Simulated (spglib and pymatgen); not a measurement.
# Gd₂NiB₁₀: one structure

Space group Pbam (No. 55); a = 5.5630 Å, b = 11.0979 Å, c = 4.1532 Å, α = β = γ = 90.00°

```tsv
atom	site	symmetry	x	y	z
Gd	4h	..m	0.1850	0.3623	0.5000
Ni	2a	..2/m	0.0000	0.0000	0.0000
B	4g	..m	0.3733	0.0410	0.0000
B	4g	..m	0.3394	0.1984	0.0000
B	4g	..m	0.0283	0.1861	0.0000
B	8i	1	0.1996	0.1141	0.3010
```

Question: List the spots of the zero-order Laue zone for the beam along [010].

Answer: one of each Friedel pair, out to 0.96 1/Å (kinematic intensities, thin crystal, no double diffraction; above 0.5 % of the strongest):

| hkl | g (1/Å) | d (Å) | I (%) |
|---|---|---|---|
| 001 | 0.241 | 4.153 | 8.1 |
| 200 | 0.360 | 2.782 | 31 |
| 201 | 0.433 | 2.311 | 67 |
| 2 0 -1 | 0.433 | 2.311 | 67 |
| 002 | 0.482 | 2.077 | 100 |
| 401 | 0.758 | 1.319 | 0.5 |
| 4 0 -1 | 0.758 | 1.319 | 0.5 |
| 203 | 0.807 | 1.239 | 11 |
| 2 0 -3 | 0.807 | 1.239 | 11 |
| 004 | 0.963 | 1.038 | 30 |

Coordinates from mp-1212642 of the Materials Project (computed, not measured). Worked out with spglib and pymatgen to 0.01 Å.
